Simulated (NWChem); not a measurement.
```tsv
	SMILES	formula	geometry optimised at
A	C1(=O)C(SC1)=C	C4H4OS	PBE0/def2-SVP
B	O[Se]Br	HSeOBr	PBE-D3(BJ)/def2-SVP
C	C1(=O)SC(C1)=C	C4H4OS	PBE0/def2-SVP
D	C[Si](O)(O)S	CH6O2SSi	B3LYP/6-31G* (spherical d)
```

Task: Rank by dipole moment, lowest first, as NWChem gives it at Hartree-Fock/6-31G*. Flexible species stand in one conformer each, which need not be the lowest.

Result: D (1.02 D), A (1.37 D), B (2.08 D), C (3.40 D)
